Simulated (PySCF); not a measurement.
Gas-phase reaction: Si + 2 C2H4 → H2CSiH2 + C3H4 (allene)

Method: PySCF energies plus ideal-gas RRHO corrections (1 bar). † marks an energy on the PBE0/def2-TZVP geometry and frequencies. CCSD(T) freezes the core. Open shells (unrestricted): Si (multiplicity 3); the rest are closed-shell singlets. Spin-orbit splitting is ignored; it lowers the true energy and changes the entropy of Si. H2CSiH2: computed as isolated molecules; such fragments, hydroxides, amides, oligomers or adducts are transient or little studied in the gas. CCSD(T) isn't extrapolated to the basis-set limit.

M06-2X/def2-TZVP† gives ΔH°(298 K) = -185 kJ.

Q: What do CCSD(T)/def2-SVP†, r2SCAN/def2-TZVP†, ωB97M-V/def2-TZVP† give?

A: CCSD(T)/def2-SVP†: -134 kJ; r2SCAN/def2-TZVP†: -199 kJ; ωB97M-V/def2-TZVP†: -185 kJ. For scale, ΔH°(298 K) is -185 kJ at this level, -185 kJ at ωB97M-V/def2-TZVP†, and runs from -281 to -29 kJ over the 20 levels computed.
